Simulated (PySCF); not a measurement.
Gas-phase reaction: SnH₃Cl + Cl₂ + 2 O = SnHCl + 2 HOCl

Computed with PySCF (xtb for GFN2) and rigid-rotor harmonic-oscillator thermochemistry at 1 bar. † marks an energy on the PBE0/def2-TZVP geometry and frequencies; other levels use their own. MP2 and CCSD(T) freeze the core. Open shells (unrestricted): O (multiplicity 3, electronic degeneracy 9); the rest are closed-shell singlets. GFN2 has no spin-polarisation term. Spin-orbit splitting is ignored; it lowers the true energy and changes the entropy of O. Sn: scalar-relativistic def2 core potential, no spin-orbit coupling. SnH₃Cl, SnHCl: computed as isolated molecules; such fragments, hydroxides, amides, oligomers or adducts are transient or little studied in the gas. MP2 isn't extrapolated to the basis-set limit; its ΔH°(298 K) is -546.0 kJ in def2-SVP and -635.5 kJ in def2-TZVPP. CCSD(T) isn't extrapolated to the basis-set limit; its ΔH°(298 K) is -503.3 kJ in def2-SVP and -570.9 kJ in def2-TZVPP. The harmonic model lacks anharmonicity and excited electronic states, which grow with temperature; levels with a mode under 35 cm⁻¹ are left out.

```tsv
level	ΔE electronic, kJ	ΔH°(298 K), kJ	ΔS°(298 K), J/K	ΔG°(1400 K), kJ
CCSD(T)/def2-SVP†	-527	-503	-76	-375
CCSD(T)/def2-TZVPP†	-595	-571	-76	-443
GFN2-xTB	-1461	-1439	-77	-1310
HF/def2-TZVP†	-172	-148	-76	-20
MP2/def2-TZVPP†	-659	-636	-76	-507
PBE/def2-SVP	-704	-682	-76	-554
PBE/def2-TZVP†	-714	-690	-76	-562
PBE0/def2-QZVP†	-631	-607	-76	-479
r2SCAN/def2-TZVP†	-630	-606	-76	-478
LDA/def2-TZVP†	-865	-841	-76	-713
ωB97X-V/def2-TZVP†	-618	-595	-76	-466
```
ΔH° is lowest at GFN2-xTB and highest at HF/def2-TZVP†. No reference value is set beside these.
